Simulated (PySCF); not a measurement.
Gas-phase reaction: BH2F + BF3 = 2 HF + 2 BF

Computed with PySCF (xtb for GFN2) and rigid-rotor harmonic-oscillator thermochemistry at 1 bar. † marks an energy on the PBE0/def2-TZVP geometry and frequencies; other levels use their own. CCSD(T) freezes the core. 6-31G* has spherical d functions here. All species are closed-shell singlets. B3LYP is the form with VWN-RPA correlation. BH2F: computed as isolated molecules; such fragments, hydroxides, amides, oligomers or adducts are transient or little studied in the gas. CCSD(T) isn't extrapolated to the basis-set limit; its ΔH°(298 K) is 726.3 kJ in def2-SVP and 675.5 kJ in def2-TZVPP. The harmonic model lacks anharmonicity and excited electronic states, which grow with temperature; levels with a mode under 35 cm⁻¹ are left out.

ΔH° and ΔS° at 298 K: B3LYP/6-31G* 838 kJ, 272 J/K; B3LYP/def2-TZVP† 721 kJ, 271 J/K; BLYP/def2-TZVP† 698 kJ, 271 J/K; CCSD(T)/def2-TZVPP† 675 kJ, 271 J/K; GFN2-xTB 930 kJ, 268 J/K; HF/def2-TZVP† 703 kJ, 271 J/K.

**Question.** With the heat capacities included, give log10 K (1 bar) at 600, 1200, 1400, 1600, 1800 K from B3LYP/6-31G*, B3LYP/def2-TZVP†, BLYP/def2-TZVP†, CCSD(T)/def2-TZVPP†, GFN2-xTB, HF/def2-TZVP†.

**Answer.** 
```tsv
T (K)	B3LYP/6-31G*	B3LYP/def2-TZVP†	BLYP/def2-TZVP†	CCSD(T)/def2-TZVPP†	GFN2-xTB	HF/def2-TZVP†
600	-58.6	-48.4	-46.4	-44.4	-66.8	-46.8
1200	-21.9	-16.9	-15.9	-14.9	-26.3	-16.1
1400	-16.7	-12.4	-11.5	-10.7	-20.5	-11.7
1600	-12.8	-9.1	-8.3	-7.6	-16.2	-8.5
1800	-9.8	-6.5	-5.8	-5.1	-12.9	-5.9
```
